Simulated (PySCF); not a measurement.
Gas-phase reaction: CH3SiH + 2 SiHF3 + CH3C(CH3)2CH3 = 3 CH3CHF2 + 3 SiH2

Method: PySCF energies plus ideal-gas RRHO corrections (1 bar). † marks an energy on the PBE0/def2-TZVP geometry and frequencies. MP2 freezes the core. All species are closed-shell singlets. CH3SiH: computed as isolated molecules; such fragments, hydroxides, amides, oligomers or adducts are transient or little studied in the gas. MP2 isn't extrapolated to the basis-set limit; its ΔH°(298 K) is 1545.0 kJ in def2-SVP and 1711.4 kJ in def2-TZVPP. The harmonic model lacks anharmonicity and excited electronic states, which grow with temperature; levels with a mode under 35 cm⁻¹ are left out. Internal rotation in CH3SiH, CH3C(CH3)2CH3, CH3CHF2 is treated as a harmonic vibration of one conformer, which makes the entropy rough.

ΔH° and ΔS° at 298 K: BLYP/def2-TZVP† 1484 kJ, 344 J/K; HF/def2-TZVP† 1558 kJ, 344 J/K; M06-2X/def2-TZVP† 1620 kJ, 344 J/K; MP2/def2-SVP† 1545 kJ, 344 J/K.

With the heat capacities included, give log10 K (1 bar) at 600, 800, 1200, 1400, 2500 K from BLYP/def2-TZVP†, HF/def2-TZVP†, M06-2X/def2-TZVP†, MP2/def2-SVP†.


```
T (K)  BLYP/def2-TZVP†  HF/def2-TZVP†  M06-2X/def2-TZVP†  MP2/def2-SVP†
-----  ---------------  -------------  -----------------  -------------
600             -111.3         -117.8             -123.2         -116.6
800              -79.2          -84.0              -88.1          -83.1
1200             -47.1          -50.3              -53.0          -49.8
1400             -38.0          -40.8              -43.1          -40.3
2500             -14.2          -15.7              -17.0          -15.4
```
